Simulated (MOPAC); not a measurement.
A run for MOPAC: PM6 on CH6BFSi (SMILES CB(F)[SiH3]), a point of a torsion scan.

```
PM6 1SCF PRECISE CHARGE=0 THREADS=1
CH6BFSi

C      1.57207410 1     0.20148415 1    -0.15632942 1
B      0.24372991 1    -0.30953610 1     0.53073129 1
F      0.41750645 1    -1.02951440 1     1.63375327 1
Si    -1.60338720 1    -0.00952557 1    -0.12216998 1
H      2.12977061 1    -0.64902776 1    -0.55211032 1
H      2.23506600 1     0.67306347 1     0.56922994 1
H      1.41199348 1     0.89779606 1    -0.97464309 1
H     -2.57333827 1     0.24764600 1     0.94986630 1
H     -2.12131810 1    -1.16881150 1    -0.86406321 1
H     -1.70417373 1     1.13046636 1    -1.04386638 1
```

The log:

```
*******************************************************************************
 **                                                                           **
 **                              MOPAC v23.2.5                                **
 **                                                                           **
 *******************************************************************************
 ** MOPAC's Digital Object Identifier: https://doi.org/10.5281/zenodo.6511958 **
 **                                                                           **
 ** Please cite the open-source release paper for use of this MOPAC version:  **
 ** J. E. Moussa and J. J. P. Stewart (2026)                                  **
 ** MOPAC: An open-source semiempirical molecular orbital program             **
 ** J. Open Source Softw., 11(119), 8025, https://doi.org/10.21105/joss.08025 **
 *******************************************************************************

                              PM6 CALCULATION RESULTS

 *******************************************************************************
 *  PM6        - The PM6 Hamiltonian to be used
 *
 *
 *
 *                 CHARGE ON SYSTEM = 0
 *
 *
 *
 *  PRECISE    - TIGHTER CRITERIA TO BE USED
 *  1SCF       - DO 1 SCF AND THEN STOP
 *  THREADS=1  - MULTI-THREADING NOT USED
 *  T=         - A TIME OF 172800.0 SECONDS REQUESTED
 *  DUMP=N     - RESTART FILE WRITTEN EVERY 7200.0 SECONDS REQUESTED
 *******************************************************************************
PM6 1SCF PRECISE CHARGE=0 THREADS=1
 CH6BFSi

   ATOM   CHEMICAL          X               Y               Z
  NUMBER   SYMBOL      (ANGSTROMS)     (ANGSTROMS)     (ANGSTROMS)

     1       C          1.57207410  *   0.20148415  *  -0.15632942  *
     2       B          0.24372991  *  -0.30953610  *   0.53073129  *
     3       F          0.41750645  *  -1.02951440  *   1.63375327  *
     4      Si         -1.60338720  *  -0.00952557  *  -0.12216998  *
     5       H          2.12977061  *  -0.64902776  *  -0.55211032  *
     6       H          2.23506600  *   0.67306347  *   0.56922994  *
     7       H          1.41199348  *   0.89779606  *  -0.97464309  *
     8       H         -2.57333827  *   0.24764600  *   0.94986630  *
     9       H         -2.12131810  *  -1.16881150  *  -0.86406321  *
    10       H         -1.70417373  *   1.13046636  *  -1.04386638  *



          CARTESIAN COORDINATES

    NO.       ATOM           X           Y           Z

     1         C          1.5721      0.2015     -0.1563
     2         B          0.2437     -0.3095      0.5307
     3         F          0.4175     -1.0295      1.6338
     4        Si         -1.6034     -0.0095     -0.1222
     5         H          2.1298     -0.6490     -0.5521
     6         H          2.2351      0.6731      0.5692
     7         H          1.4120      0.8978     -0.9746
     8         H         -2.5733      0.2476      0.9499
     9         H         -2.1213     -1.1688     -0.8641
    10         H         -1.7042      1.1305     -1.0439

 General Reference for PM6:
 "Optimization of Parameters for Semiempirical Methods V: Modification of NDDO Approximations
 and Application to 70 Elements", J. J. P. Stewart, J. Mol. Mod., 13, 1173-1213 (2007)
 URL: https://link.springer.com/article/10.1007/s00894-007-0233-4

           Empirical Formula: C H6 B F Si  =    10 atoms



      MOLECULAR POINT GROUP   :   C1


      RHF CALCULATION, NO. OF DOUBLY OCCUPIED LEVELS = 12


 -------------------------------------------------------------------------------
 PM6 1SCF PRECISE CHARGE=0 THREADS=1
 CH6BFSi



     1SCF WAS SPECIFIED, SO BFGS WAS NOT USED
     SCF FIELD WAS ACHIEVED


                              PM6 CALCULATION
                                                       MOPAC v23.2.5 Linux




          FINAL HEAT OF FORMATION =        -52.65869 KCAL/MOL =    -220.32394 KJ/MOL


          COSMO AREA              =        124.15 SQUARE ANGSTROMS
          COSMO VOLUME            =        113.37 CUBIC ANGSTROMS

          IONIZATION POTENTIAL    =          9.505837 EV
          HOMO LUMO ENERGIES (EV) =         -9.506 -0.321
          NO. OF FILLED LEVELS    =         12
          MOLECULAR WEIGHT        =         75.9523         POINT GROUP:  C1

          MOLECULAR DIMENSIONS (Angstroms)

            Atom       Atom       Distance
            H     8    H     5     5.01789
            H    10    F     3     3.72318
            H     6    H     9     3.50545


          SCF CALCULATIONS        =          1





   ATOM   CHEMICAL          X               Y               Z
  NUMBER   SYMBOL      (ANGSTROMS)     (ANGSTROMS)     (ANGSTROMS)

     1       C          1.57207410  *   0.20148415  *  -0.15632942  *
     2       B          0.24372991  *  -0.30953610  *   0.53073129  *
     3       F          0.41750645  *  -1.02951440  *   1.63375327  *
     4      Si         -1.60338720  *  -0.00952557  *  -0.12216998  *
     5       H          2.12977061  *  -0.64902776  *  -0.55211032  *
     6       H          2.23506600  *   0.67306347  *   0.56922994  *
     7       H          1.41199348  *   0.89779606  *  -0.97464309  *
     8       H         -2.57333827  *   0.24764600  *   0.94986630  *
     9       H         -2.12131810  *  -1.16881150  *  -0.86406321  *
    10       H         -1.70417373  *   1.13046636  *  -1.04386638  *

                             CARTESIAN COORDINATES

   1    C        1.572074100     0.201484150    -0.156329420
   2    B        0.243729910    -0.309536100     0.530731290
   3    F        0.417506450    -1.029514400     1.633753270
   4   Si       -1.603387200    -0.009525570    -0.122169980
   5    H        2.129770610    -0.649027760    -0.552110320
   6    H        2.235066000     0.673063470     0.569229940
   7    H        1.411993480     0.897796060    -0.974643090
   8    H       -2.573338270     0.247646000     0.949866300
   9    H       -2.121318100    -1.168811500    -0.864063210
  10    H       -1.704173730     1.130466360    -1.043866380


           Empirical Formula: C H6 B F Si  =    10 atoms



      MOLECULAR POINT GROUP   :   C1


                  EIGENVALUES
 -40.83153 -24.91118 -19.44229 -17.45063 -16.17358 -15.79835 -14.07435 -13.67751
 -12.78275 -11.69952 -11.62744  -9.50584  -0.32050  -0.19268   0.78851   1.16449
   1.56173   1.72676   1.98122   3.46768   4.01739   4.23095   4.58078   4.63215
   5.72980   5.91370   6.98654


              NET ATOMIC CHARGES AND DIPOLE CONTRIBUTIONS

  ATOM NO.   TYPE          CHARGE      No. of ELECS.   s-Pop       p-Pop       d-Pop
    1          C          -0.666841        4.6668     1.10126     3.56558
    2          B           0.320262        2.6797     1.11268     1.56706
    3          F          -0.275088        7.2751     1.94758     5.32751
    4         Si           0.150779        3.8492     1.25098     2.11559     0.48265
    5          H           0.179426        0.8206     0.82057
    6          H           0.177531        0.8225     0.82247
    7          H           0.168026        0.8320     0.83197
    8          H          -0.016882        1.0169     1.01688
    9          H          -0.016333        1.0163     1.01633
   10          H          -0.020879        1.0209     1.02088
 DIPOLE           X         Y         Z       TOTAL
 POINT-CHG.    -0.946     0.929    -1.612     2.087
 HYBRID         1.344    -0.248     0.507     1.457
 SUM            0.397     0.682    -1.105     1.358


          ATOMIC ORBITAL ELECTRON POPULATIONS

     Atom    s        px        py        pz      x^2-y^2     xz        z^2       yz        xy
    1  C   1.10126   1.19858   1.18164   1.18536
    2  B   1.11268   0.79878   0.29949   0.46878
    3  F   1.94758   1.96947   1.76216   1.59588
    4 Si   1.25098   0.66880   0.72727   0.71952   0.12211   0.13182   0.02514   0.16229   0.04130
    5  H   0.82057
    6  H   0.82247
    7  H   0.83197
    8  H   1.01688
    9  H   1.01633
   10  H   1.02088

 **********************
 *                    *
 * JOB ENDED NORMALLY *
 *                    *
 **********************




 == MOPAC DONE ==
```

The run finished.

Cost: about 0.06 core-seconds (a rough figure).
